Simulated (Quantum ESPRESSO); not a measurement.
```
YHSe
1.0
    3.80252     0.00000     0.00000
   -1.90126     3.29308     0.00000
    0.00000     0.00000     3.99386
Y H Se
1 1 1
Direct
  0.00000   0.00000   0.00000
  0.33333   0.66667   0.00000
  0.66667   0.33333   0.50000
```
The cell was made here from a computed Materials Project entry: strained by +2 % along the unique axis and by -1 % across it, atoms relaxed (PBE without dispersion, pw.x of a modified build of Quantum ESPRESSO, symmetry kept). The parent is YHSe in P-6m2; whether this form has been observed was not checked. Stability against distortions was not tested. The run has no spin polarisation.

A lattice sum over point charges, one formal value an element (Y +3, H -1, Se -2), with no Sternheimer factor, costs far less than a self-consistent run. Taken along the main axis of each site's self-consistent tensor, it gives:

```
site         V along that axis, point charges (a.u.)
-----------  ---------------------------------------
Y (atom 1)                                     0.008
H (atom 2)                                    -0.128
Se (atom 3)                                    0.026
```

How do the values of a PBE PAW density (pw.x of Quantum ESPRESSO, JTH datasets) with the all-electron reconstruction of Petrilli and co-workers compare?


```json
[
 {"site": "Y", "Vzz, PAW (a.u.)": "0.337", "PAW over point charges": "44"},
 {"site": "H", "Vzz, PAW (a.u.)": "-0.051", "PAW over point charges": "0.4"},
 {"site": "Se", "Vzz, PAW (a.u.)": "0.669", "PAW over point charges": "26"}
]
```
  Cores are frozen. Against all-electron runs on small test molecules, this scheme's |Vzz| missed by −3 to +1 % on H. Y, Se had no test against all-electron runs.
